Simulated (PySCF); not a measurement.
Gas-phase reaction: 3 InCl + 3 HCl → InH3 + 2 InCl3

Computed with PySCF (xtb for GFN2) and rigid-rotor harmonic-oscillator thermochemistry at 1 bar. † marks an energy on the PBE0/def2-TZVP geometry and frequencies; other levels use their own. CCSD(T) freezes the core. All species are closed-shell singlets. B3LYP is the form with VWN-RPA correlation. In: scalar-relativistic def2 core potential, no spin-orbit coupling. InH3: computed as isolated molecules; such fragments, hydroxides, amides, oligomers or adducts are transient or little studied in the gas. CCSD(T) isn't extrapolated to the basis-set limit.

B3LYP/def2-TZVP† gives ΔH°(298 K) = 35 kJ.

Task: What do CCSD(T)/def2-SVP†, ωB97M-V/def2-TZVP†, GFN2-xTB give?

Result: CCSD(T)/def2-SVP†: -69 kJ; ωB97M-V/def2-TZVP†: -73 kJ; GFN2-xTB: 72 kJ. For scale, ΔH°(298 K) is 35 kJ at this level, -73 kJ at ωB97M-V/def2-TZVP†, and runs from -116 to 81 kJ over the 18 levels computed.
